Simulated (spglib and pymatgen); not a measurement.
## Tm2Re3Si5: one structure

Space group P4/mnc (No. 128); a = b = 10.918 Å, c = 5.450 Å, α = β = γ = 90.00°

```tsv
atom	site	symmetry	x	y	z
Tm	8h	m..	0.2374	0.0784	0.0000
Si	8g	..2	0.1721	0.3279	0.2500
Si	4e	4..	0.0000	0.0000	0.2421
Si	8h	m..	0.4721	0.1864	0.0000
Re	8h	m..	0.3526	0.3755	0.0000
Re	4d	2.22	0.0000	0.5000	0.2500
```

Problem. List the strongest reflections for Cu Kα radiation (λ = 1.54184 Å).

Solution. Simulated powder pattern, Cu Kα, λ = 1.54184 Å (kinematic, ideal powder, no thermal factors, no anomalous dispersion; the 30 strongest lines at most, above 1 %, up to 2θ = 90°):

```csv
2θ (°),d (Å),I/Imax (%),hkl
18.19,4.877,18,(101)
25.80,3.453,100,(310)
29.51,3.027,31,(301)
30.65,2.917,93,(311)
32.86,2.725,28,(002)
33.85,2.648,12,(410)
34.91,2.570,43,(112)
36.81,2.441,59,(420)
36.86,2.438,30,(202)
37.77,2.382,87,(411)
37.81,2.380,16,(212)
40.49,2.228,20,(421)
40.52,2.226,54,(222)
42.20,2.141,15,(510)
44.71,2.027,31,(431)+(501)
47.08,1.930,14,(440)
47.12,1.929,30,(402)
48.66,1.871,38,(332)
53.77,1.705,15,(611)
56.55,1.627,14,(541)
57.30,1.608,17,(313)
59.94,1.543,15,(532)
61.25,1.513,14,(602)
61.87,1.500,26,(701)
61.94,1.498,21,(413)
68.91,1.363,15,(004)
71.25,1.324,18,(642)
80.77,1.190,13,(424)
81.30,1.183,12,(703)
87.58,1.114,27,(842)
```

Coordinates from mp-1200427 of the Materials Project (computed, not measured). Analysis: spglib and pymatgen, 0.01 Å.
